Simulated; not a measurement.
# How fast states decay through SrHfMgTiO6, part 2 of 2

Wanted: the relaxed cell of SrHfMgTiO6, its band edges and its decay constants. It is built by putting Ti for Zr, Mg for Ba in the BaSrHfZrO6 structure of space group F-43m, with the volume rescaled by atomic radii. The parent structure comes from the Materials Project.

PBEsol DFT, plane waves, PAW files (the session's first sound run).

So far, gap on path (eV): step 3 (band edges, PBEsol) 1.63; step 6 (PBEsol norm-conserving, cutoff 1142.88 eV) 1.63.

The structure was built from a prototype and need not be the compound's stable phase.

## 7. Complex bands at another level, cutoff 1142.88 eV

This step: PBEsol DFT, plane waves, norm-conserving files; complex bands by layer matching along the plane's normal.

The complex bands at that level, over its own gap, at (0, 0) and (0.5, 0).

input.yaml reads:

```yaml
crystal:
  lattice:
    - [5.602086804, 0.0, 0.0]
    - [2.801043402, 4.851549486, 0.0]
    - [0.0, 3.234366324, 4.574084721]
  atoms:
    - { symbol: Mg, position: [0.75, 0.5, 0.25] }
    - { symbol: Sr, position: [0.25, 0.5, 0.75] }
    - { symbol: Ti, position: [0.5, 0.0, 0.5] }
    - { symbol: Hf, position: [0.0, 0.0, 0.0] }
    - { symbol: O, position: [0.7432158644, 0.0, 0.2567841356] }
    - { symbol: O, position: [0.2567841356, 0.0, 0.7432158644] }
    - { symbol: O, position: [0.2567841356, 0.0, 0.2567841356] }
    - { symbol: O, position: [0.7432158644, 0.0, 0.7432158644] }
    - { symbol: O, position: [0.7432158644, 0.5135682712, 0.7432158644] }
    - { symbol: O, position: [0.2567841356, 0.4864317288, 0.2567841356] }
kpoints:
  mp_grid: { grid: [6, 6, 6] }
scf:
  occupations: { method: fixed }
hamiltonian:
  xc: pbesol
  pseudopotentials: { kind: nc }
output:
  eigenvalues: true
  transmission:
    leads: [[0, 0]]
    kpoints: [[0.0, 0.0], [0.5, 0.0]]
    e_range: [-1.0, 2.63]
    de: 0.09
```

Launch:

```bash
> dft run input.yaml --threads 2 --pin off --max-ram 4096MiB --backend cpu --events-out ev --progress --plain --runs-dir out
```

Elapsed: 11 min, on 2 threads of Arm Neoverse V1, shared host; peak memory 2.5 GiB.

Numbers from this step:

| Property | Result |
| --- | --- |
| level to which the leads are filled | 0.8174 eV from the Fermi level |
| decay constant at the filling level, zone centre | 0.2095 Å⁻¹ |
| decay constant at the filling level, slowest listed point | 0.2095 Å⁻¹ |

K parallel (0, 0); values up to 1.5 1/Å, a degenerate pair printed once or twice; energies at which all values exceed this have no row. Im kz of the slowest decaying states against energy, zero at the highest filled level on the SCF mesh:

| energy (eV) | decay 1 (Å⁻¹) | decay 2 (Å⁻¹) | decay 3 (Å⁻¹) | decay 4 (Å⁻¹) |
| --- | --- | --- | --- | --- |
| -1.00 | 0.123 | 0.131 | 0.465 | 0.610 |
| -0.73 | 0.227 | 0.492 | 0.605 | 0.857 |
| -0.46 | 0.286 | 0.516 | 0.600 | 0.828 |
| -0.19 | 0.129 | 0.184 | 0.331 | 0.536 |
| -0.01 | 0.167 | 0.236 | 0.358 | 0.548 |
| 0.26 | 0.199 | 0.260 | 0.282 | 0.382 |
| 0.53 | 0.212 | 0.306 | 0.352 | 0.425 |
| 0.80 | 0.210 | 0.318 | 0.408 | 0.456 |
| 1.07 | 0.191 | 0.322 | 0.444 | 0.485 |
| 1.34 | 0.151 | 0.318 | 0.467 | 0.505 |
| 1.61 | 0.0475 | 0.306 | 0.455 | 0.483 |
| 1.79 | 0.292 | 0.415 | 0.490 | 0.544 |
| 2.06 | 0.261 | 0.346 | 0.498 | 0.539 |
| 2.33 | 0.210 | 0.259 | 0.503 | 0.534 |
| 2.60 | 0.107 | 0.122 | 0.505 | 0.528 |

K parallel (0, 0). Table of Re kz of states that move upwards by energy, zero at the highest filled level on the SCF mesh:

| energy (eV) | channel 1 (Å⁻¹) | channel 2 (Å⁻¹) | channel 3 (Å⁻¹) | channel 4 (Å⁻¹) | channel 5 (Å⁻¹) | channel 6 (Å⁻¹) |
| --- | --- | --- | --- | --- | --- | --- |
| -1.00 | -0.484 | -0.484 | -0.262 | 0.310 | - | - |
| -0.82 | -0.337 | -0.337 | -0.211 | 0.506 | - | - |
| -0.64 | -0.528 | -0.528 | -0.232 | -0.232 | -0.154 | - |
| -0.46 | -0.598 | -0.415 | -0.415 | -0.108 | -0.108 | -0.0739 |
| -0.28 | -0.441 | -0.306 | -0.306 | - | - | - |
| -0.10 | -0.253 | -0.175 | -0.175 | - | - | - |
| -0.01 | -0.0784 | -0.0540 | -0.0540 | - | - | - |
| 0.08 | - | - | - | - | - | - |
| 0.26 | - | - | - | - | - | - |
| 0.44 | - | - | - | - | - | - |
| 0.62 | - | - | - | - | - | - |
| 0.80 | - | - | - | - | - | - |
| 0.98 | - | - | - | - | - | - |
| 1.16 | - | - | - | - | - | - |
| 1.34 | - | - | - | - | - | - |
| 1.52 | - | - | - | - | - | - |
| 1.70 | 0.0792 | - | - | - | - | - |
| 1.88 | 0.162 | - | - | - | - | - |
| 2.06 | 0.224 | - | - | - | - | - |
| 2.24 | 0.281 | - | - | - | - | - |
| 2.42 | 0.338 | - | - | - | - | - |
| 2.60 | 0.396 | - | - | - | - | - |

K parallel (0.5, 0); values up to 1.5 1/Å, a degenerate pair printed once or twice; energies at which all values exceed this have no row. Table of Im kz of the slowest decaying states by energy, zero at the highest filled level on the SCF mesh:

```
energy (eV)  decay 1 (Å⁻¹)  decay 2 (Å⁻¹)  decay 3 (Å⁻¹)  decay 4 (Å⁻¹)
      -1.00         0.0947          0.107          0.112          0.250
      -0.82          0.151          0.236          0.308          0.560
      -0.73         0.0845          0.112          0.274          0.331
      -0.55         0.0795         0.0836          0.112          0.186
      -0.46          0.133          0.163          0.183          0.217
      -0.28          0.196          0.264          0.265          0.268
      -0.10          0.239          0.302          0.316          0.316
      -0.01          0.141          0.256          0.317          0.336
       0.17          0.285          0.315          0.344          0.369
       0.26          0.297          0.355          0.370          0.383
       0.44          0.317          0.376          0.407          0.413
       0.62          0.333          0.393          0.428          0.434
       0.71          0.339          0.401          0.437          0.443
       0.89          0.349          0.415          0.453          0.459
       0.98          0.352          0.422          0.459          0.462
       1.16          0.357          0.435          0.457          0.471
       1.34          0.357          0.448          0.481          0.490
       1.43          0.356          0.448          0.485          0.494
       1.61          0.351          0.447          0.492          0.502
       1.70          0.346          0.445          0.484          0.505
       1.88          0.333          0.440          0.477          0.511
       2.06          0.313          0.432          0.471          0.515
       2.15          0.301          0.427          0.467          0.516
       2.33          0.267          0.394          0.435          0.459
       2.42          0.246          0.377          0.436          0.454
       2.60          0.184          0.340          0.434          0.441
```

At the listed wavevectors the last open channel is at -0.01 eV and the next at +1.70 eV on the grid. At +0.80 eV, the grid energy nearest the filling level (the middle of the gap on the SCF mesh), the slowest state at the listed wavevectors decays with κ = 0.209 Å⁻¹, its amplitude falling by e over 4.8 Å; the first such run, plane (111), gave 0.206 Å⁻¹.

## 8. Outcome

- band gap: 1.63 eV
- least decay constant at mid-gap, normal to (111): 0.206 Å⁻¹
- least decay constant on a mesh, normal to (111): 0.205 Å⁻¹
- least decay constant, norm-conserving files: 0.209 Å⁻¹

With PBEsol, the slowest decay at the wavevectors tried is κ = 0.206 Å⁻¹, normal to (111). Through such a film the transmission near mid-gap falls as exp(−2κd), a factor of ten every 5.6 Å. A free electron under a barrier of half the gap would need a mass of 0.20 mₑ to decay at this rate. With norm-conserving files the gap goes from 1.63 to 1.63 eV and the decay constant, over the first 2 listed wavevectors, from 0.206 to 0.209 Å⁻¹. The compound is made up by substitution; its stability against other phases and against distortions of the cell's symmetry was not tested. A semilocal functional narrows gaps, so real decay constants are likely larger.

[Logs are printed without paths, hosts, clocks, repeated set-up lines and the standing remarks that a program may print on its own settings, such as how far it seeks lower states.]

[Hosts, paths, dates, database ids (printed as entryN), source tags and the programs' standing remarks are cut or masked in the printed files.]

[New means built here by substitution; the compound itself may be known and measured.]
